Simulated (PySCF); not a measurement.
Gas-phase reaction: Si2O(OH)6 + Si(OH)4 → (H2SiO)3 + 4 HO2

Computed with PySCF and rigid-rotor harmonic-oscillator thermochemistry at 1 bar. † marks an energy on the PBE0/def2-TZVP geometry and frequencies; other levels use their own. Open shells (unrestricted): HO2 (multiplicity 2); the rest are closed-shell singlets. Si2O(OH)6, (H2SiO)3: computed as isolated molecules; such fragments, hydroxides, amides, oligomers or adducts are transient or little studied in the gas.

```
level               ΔH°(298 K), kJ
------------------  --------------
BLYP/def2-TZVP†         (withheld)
HF/def2-TZVP†                 2377
M06-2X/def2-TZVP†             2664
PBE/def2-SVP            (withheld)
PBE0/def2-TZVP          (withheld)
ωB97M-V/def2-TZVP†            2568
```

### Question
Fill in the missing entries.

### Answer

- BLYP/def2-TZVP†, ΔH°(298 K), kJ: 2337
- PBE/def2-SVP, ΔH°(298 K), kJ: 2284
- PBE0/def2-TZVP, ΔH°(298 K), kJ: 2480
